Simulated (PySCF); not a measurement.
SnHF2Br, SMILES [F][SnH]([F])[Br].

Geometry: B3LYP-D3(BJ)/def2-SVP. The structure was generated by enumeration; whether it is a known compound was not checked. The def2 effective core potentials stand for the cores of Sn; spin–orbit coupling is left out.

Method: C-PCM-M06-2X/def2-SVP in PySCF.

The values are the electrostatic part of the solvation free energy, E(continuum) − E(gas) at the gas-phase geometry, in a cavity of scaled van der Waals radii (PySCF's table); cavitation and dispersion terms are not included. A continuum can't describe solvent molecules that bind to the metal. In vacuum the orbital gap is 9.10 eV. The dipole moment in vacuum is 3.07 D.

Q: Estimate the values in water (ε = 78.36), acetone (ε = 20.49), cyclohexanone (ε = 15.62). (An estimate is asked for; the answer gives what the named calculation found.)

A: 
```tsv
solvent	ε	ΔG(elec) (kcal/mol)	dipole (D)	gap (eV)
water	78.36	-7.0	3.86	9.19
acetone	20.49	-6.7	3.83	9.19
cyclohexanone	15.62	-6.6	3.81	9.19
```
